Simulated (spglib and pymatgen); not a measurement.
An unreduced description of a crystal follows.

```
CELL_PARAMETERS angstrom
      5.00939   -13.91624    -6.31997
      2.08681     9.14990    11.65264
     -5.48135    -1.74024    -0.51275
ATOMIC_POSITIONS crystal
  Ga 0.16789 0.49867 0.91792
  Ga 0.66789 0.49867 0.17424
  Ga 0.52808 0.60886 0.79873
  Ga 0.02808 0.10886 0.01381
  Ga 0.30770 0.88848 0.79343
  Ga 0.66789 0.99867 0.67424
  Ga 0.80770 0.38848 0.57835
  Ga 0.16789 0.99867 0.41792
  La 0.31956 0.24637 0.13911
  La 0.15543 0.73621 0.14823
  La 0.68035 0.76113 0.44393
  La 0.18035 0.26113 0.67315
  La 0.31956 0.55431 0.44705
  La 0.01622 0.75097 0.64371
  La 0.81956 0.05431 0.25639
  La 0.01622 0.44303 0.33577
  La 0.81956 0.74637 0.94845
  La 0.51622 0.25097 0.45305
  La 0.51622 0.94303 0.14511
  La 0.65543 0.23621 0.91901
  Rh 0.44774 0.68960 0.09635
  Rh 0.38804 0.80774 0.49581
  Rh 0.94774 0.18960 0.87767
  Rh 0.44774 0.36744 0.77419
  Rh 0.38804 0.12990 0.81797
  Rh 0.88804 0.30774 0.71449
  Rh 0.88804 0.62990 0.03665
  Rh 0.94774 0.86744 0.55551
```

Problem. Reduce this cell to its standard setting and name the space group.

Solution. Orthorhombic, point group mmm, Pearson symbol oP28; the primitive cell holds 28 atoms. Sites, in one of the equivalent choices of origin:

Space group Pbcm (No. 57); a = 5.774 Å, b = 8.257 Å, c = 13.803 Å, α = β = γ = 90.00°

```
atom  site  symmetry       x       y       z
----  ----  --------  ------  ------  ------
La      4d       ..m  0.6354  0.2625  0.2500
La      8e         1  0.1547  0.4017  0.0960
Ga      4d       ..m  0.1425  0.1102  0.2500
Ga      4c       2..  0.6282  0.2500  0.0000
Rh      8e         1  0.3593  0.0298  0.0889
```

The structure is the DFT-relaxed one (GGA, GGA+U or r2SCAN) of Materials Project entry mp-1211591. By spglib and pymatgen, symprec 0.01 Å.
